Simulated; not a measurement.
C₇H₁₁O₂ (SMILES CC(C)(C)C(O)=C[C]=O), doublet (typed; the unrestricted solution is spin-contaminated), at a GFN2-xTB geometry; MP2/STO-3G.

Here is a job for the program.
Input for the program:
```yaml
crystal:
  periodic: [false, false, false]
  atoms:
    - {symbol: C, position_ang: [-2.16952056, -0.96371238, 0.07569488]}
    - {symbol: C, position_ang: [-1.25439969, 0.27222208, 0.18296405]}
    - {symbol: C, position_ang: [-1.54327689, 1.00334319, 1.50898963]}
    - {symbol: C, position_ang: [-1.58299122, 1.21910886, -0.97253139]}
    - {symbol: C, position_ang: [0.18526337, -0.16518489, 0.15311614]}
    - {symbol: O, position_ang: [0.63958026, -1.02179992, 1.13698647]}
    - {symbol: C, position_ang: [1.13483401, 0.21623438, -0.80453195]}
    - {symbol: C, position_ang: [2.39937829, -0.17981805, -0.82337117]}
    - {symbol: O, position_ang: [3.52317864, -0.50335577, -0.87960940]}
    - {symbol: H, position_ang: [-3.21338014, -0.65910296, 0.09842768]}
    - {symbol: H, position_ang: [-1.98130486, -1.48850574, -0.85819613]}
    - {symbol: H, position_ang: [-2.00572333, -1.66105997, 0.89543191]}
    - {symbol: H, position_ang: [-0.90692985, 1.88084708, 1.59864473]}
    - {symbol: H, position_ang: [-1.36368815, 0.36446254, 2.37198138]}
    - {symbol: H, position_ang: [-2.58227117, 1.32346200, 1.54023902]}
    - {symbol: H, position_ang: [-1.42368423, 0.73250252, -1.93159492]}
    - {symbol: H, position_ang: [-0.97587916, 2.11955417, -0.92186767]}
    - {symbol: H, position_ang: [-2.62843824, 1.51399166, -0.91415755]}
    - {symbol: H, position_ang: [-0.08361825, -1.22081330, 1.74040083]}
    - {symbol: H, position_ang: [0.84712260, 0.88274860, -1.60030702]}
basis:
  gaussian:
    orbitals: STO-3G
magnetization: {spin_polarized: true, initial_magnetization: 1}
correlation: {method: mp2, electrons: outside_noble_gas}
accuracy: high
```

The log (banner, timings and long lists left out):

```
Functional definition: HF
1351 factors; integrals over basis functions are off by at most 3.6e-9 eV
mean field evaluation 1: about -11310.6712 eV, gradient 2.4e1 eV
mean field evaluation 2: about -11311.1971 eV, gradient 2.4e1 eV
mean field evaluation 4: about -11315.3373 eV, gradient 3.9e0 eV
mean field evaluation 8: about -11315.6627 eV, gradient 3.2e-1 eV
mean field evaluation 16: about -11315.2662 eV, gradient 2.9e0 eV
mean field evaluation 32: about -11309.2415 eV, gradient 1.6e1 eV
mean field -11315.68219108 eV, -415.8436504772 hartree, gradient 2.1e-8 eV, S^2 0.994077; 8 other end points of the search recorded, 0 dependent functions left out
9 core orbitals not correlated
reference -11315.68219108 eV, -415.8436504772 hartree; 26, 25 occupied and 21, 22 virtual orbitals, 1351 factors
second order -11.96362709 eV of doubles, -0.00000000 eV of singles
Total energy: -11327.64581817 eV, -416.2833056635 hartree
```
